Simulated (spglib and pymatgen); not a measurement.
# Sm2Co5B2 in P6₃/mmc

Space group P6₃/mmc (No. 194); a = 5.0954 Å, b = 5.0954 Å, c = 19.9324 Å, α = 90.00°, β = 90.00°, γ = 120.00°

| atom | site | symmetry | x | y | z |
|---|---|---|---|---|---|
| Sm | 4f | 3m. | 0.3333 | 0.6667 | 0.0219 |
| Sm | 4f | 3m. | 0.3333 | 0.6667 | 0.1747 |
| Co | 2a | -3m. | 0.0000 | 0.0000 | 0.0000 |
| Co | 6h | mm2 | 0.3350 | 0.1675 | 0.2500 |
| Co | 12k | .m. | 0.3229 | 0.1615 | 0.1071 |
| B | 4e | 3m. | 0.0000 | 0.0000 | 0.1778 |
| B | 4f | 3m. | 0.6667 | 0.3333 | 0.1747 |

### Question
What layers does a cut along (110) meet, and what is the surface unit cell?

### Answer
Surface mesh 8.826 Å × 19.932 Å, angle 90.0°, area 175.91 Å². The stacking repeats (up to a lateral shift) every 2.548 Å. Layers (atoms within 0.1 Å grouped), per mesh:

| layer | height (Å) | atoms | gap to next (Å) |
|---|---|---|---|
| 1 | 0.04 | Co12 | 1.27 |
| 2 | 1.31 | B8 Co8 Sm8 | 1.27 |

The structure is the DFT-relaxed one (GGA, GGA+U or r2SCAN) of Materials Project entry mp-1196408. By spglib and pymatgen, symprec 0.01 Å.
